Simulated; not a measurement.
Some atoms of an NVE trajectory of SiC (zinc blende; 3C polytype), cell Si32C32, started from the crystal [in the run: it stayed crystalline; mean temperature 2093 K (target 2250 K); density 3.02 g/cm³, volume +6 % from the start crystal's; mean pressure -1.4 GPa against a target of 0]; time step 1.0 fs, velocity Verlet. Calculation: PBE (plane waves, PAW). On the run's last frame a denser k-mesh moved the forces by 0.071 eV/Å rms, the static pressure by 0.00 GPa and the free energy by -58 meV/atom, which is about how far such values are converged.

```json
[
 {"atom": "C10", "mass (u)": "12.011", "x y z (Å)": "1.26051 3.34337 6.01463", "v (Å/fs)": "-0.013451 0.013862 -0.002028", "F (eV/Å)": "0.0432 -1.0098 0.3362"},
 {"atom": "Si13", "mass (u)": "28.085", "x y z (Å)": "0.06670 0.10987 4.81514", "v (Å/fs)": "-0.005766 0.005814 -0.014077", "F (eV/Å)": "-0.1955 -1.9554 1.6649"},
 {"atom": "Si30", "mass (u)": "28.085", "x y z (Å)": "0.14285 6.77850 7.20575", "v (Å/fs)": "-0.006782 -0.007571 -0.003919", "F (eV/Å)": "-2.5646 0.1443 -2.3766"},
 {"atom": "C43", "mass (u)": "12.011", "x y z (Å)": "7.95617 1.21404 5.95195", "v (Å/fs)": "-0.003706 -0.001684 0.010129", "F (eV/Å)": "-3.2381 -0.3294 -0.3476"},
 {"atom": "C51", "mass (u)": "12.011", "x y z (Å)": "7.96263 5.76479 1.48774", "v (Å/fs)": "0.019601 0.000251 -0.004115", "F (eV/Å)": "-0.2084 -1.7581 0.9584"},
 {"atom": "C52", "mass (u)": "12.011", "x y z (Å)": "7.82829 7.70493 3.91684", "v (Å/fs)": "-0.013281 0.006250 -0.005067", "F (eV/Å)": "2.5773 4.1048 -2.4949"}
]
```

Q: Give their positions one step later.

A: x' = x + vΔt + FΔt²/(2m), with 1 eV/(Å·u) = 0.0096485 Å/fs².
| atom | x' y' z' (Å) |
|---|---|
| C10 | 1.24708 3.35683 6.01274 |
| Si13 | 0.06090 0.11534 4.80135 |
| Si30 | 0.13563 6.77095 7.20142 |
| C43 | 7.95116 1.21222 5.96194 |
| C51 | 7.98215 5.76434 1.48401 |
| C52 | 7.81604 7.71283 3.91077 |
